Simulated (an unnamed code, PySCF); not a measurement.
Process, species as SMILES: CC(C)C[SiH2]Cl [chloro(2-methylpropyl)silane] + 3 C (CH4) + [SiH4] (SiH4) → 3 CC (C2H6) + C[SiH3] + [SiH3]Cl
Structures are relaxed separately at B3LYP-D3(BJ)/def2-TZVP in the unnamed code, one conformer each, not searched for the lowest. Frequencies are from the unnamed code or PySCF.

Wanted: bond separation energy (0 K, with B3LYP-D3(BJ) harmonic zero-point energies), in kcal/mol. Valence correlation only, unless marked. Spin-orbit coupling is left out. No relativistic terms. CBS marks a two-point X^-3 extrapolation of the correlation energy; Hartree-Fock from the larger set. [CCSD(T)-MP2]/basis is that difference in the basis named.

```tsv
level	program	bond separation energy (kcal/mol)	minus last row
HF/aug-cc-pV(D+d)Z	unnamed code	4.4	-6.8
SVWN5/def2-TZVPD	unnamed code	12.2	1.0
BLYP-D4/def2-TZVPD	unnamed code + dftd4	11.0	-0.2
PBE0/def2-SVP	unnamed code	7.9	-3.3
PBE0-D3(BJ)/def2-TZVPD	unnamed code + dftd3	10.0	-1.2
PBE0-D4/def2-TZVP	unnamed code + dftd4	10.0	-1.2
wB97X/def2-TZVPD	unnamed code	8.7	-2.5
B2GP-PLYP/def2-TZVPD	unnamed code	9.3	-1.9
CCSD/aug-cc-pV(T+d)Z	unnamed code	10.5	-0.7
RI-MP2/CBS(cc-pV(T+d)Z,cc-pV(Q+d)Z)+[CCSD(T)-MP2]/cc-pV(T+d)Z	unnamed code	11.2	0.0
```
